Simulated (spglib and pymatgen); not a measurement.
Space group Pna2₁ (No. 33); a = 6.1322 Å, b = 26.6802 Å, c = 6.0126 Å, α = 90.00°, β = 90.00°, γ = 90.00°

```
atom  site  symmetry       x       y       z
----  ----  --------  ------  ------  ------
La      4a         1  0.0160  0.9094  0.2480
La      4a         1  0.4826  0.0965  0.2476
Si      4a         1  0.0633  0.2053  0.3273
Si      4a         1  0.1126  0.7079  0.3256
As      4a         1  0.0115  0.6251  0.2451
As      4a         1  0.4789  0.3781  0.2445
As      4a         1  0.2031  0.4979  0.4687
As      4a         1  0.2051  0.4983  0.0416
As      4a         1  0.4326  0.2140  0.2197
As      4a         1  0.0160  0.2103  0.7209
```

Expand the sites to the full conventional cell.

40 atoms, in fractional coordinates:

```tsv
atom	x	y	z
La	0.0160	0.9094	0.2480
La	0.4840	0.4094	0.7480
La	0.5160	0.5906	0.2480
La	0.9840	0.0906	0.7480
La	0.0174	0.5965	0.7476
La	0.4826	0.0965	0.2476
La	0.5174	0.9035	0.7476
La	0.9826	0.4035	0.2476
Si	0.0633	0.2053	0.3273
Si	0.4367	0.7053	0.8273
Si	0.5633	0.2947	0.3273
Si	0.9367	0.7947	0.8273
Si	0.1126	0.7079	0.3256
Si	0.3874	0.2079	0.8256
Si	0.6126	0.7921	0.3256
Si	0.8874	0.2921	0.8256
As	0.0115	0.6250	0.2451
As	0.4885	0.1250	0.7451
As	0.5115	0.8750	0.2451
As	0.9885	0.3750	0.7451
As	0.0211	0.8781	0.7445
As	0.4789	0.3781	0.2445
As	0.5211	0.6219	0.7445
As	0.9789	0.1219	0.2445
As	0.2031	0.4979	0.4687
As	0.2969	0.9979	0.9687
As	0.7031	0.0021	0.4687
As	0.7969	0.5021	0.9687
As	0.2051	0.4983	0.0417
As	0.2949	0.9983	0.5417
As	0.7051	0.0017	0.0417
As	0.7949	0.5017	0.5417
As	0.0674	0.7140	0.7197
As	0.4326	0.2140	0.2197
As	0.5674	0.7860	0.7197
As	0.9326	0.2860	0.2197
As	0.0160	0.2103	0.7209
As	0.4840	0.7103	0.2209
As	0.5160	0.2897	0.7209
As	0.9840	0.7897	0.2209
```

The structure is the DFT-relaxed one (GGA, GGA+U or r2SCAN) of Materials Project entry mp-541249. By spglib and pymatgen, symprec 0.01 Å.
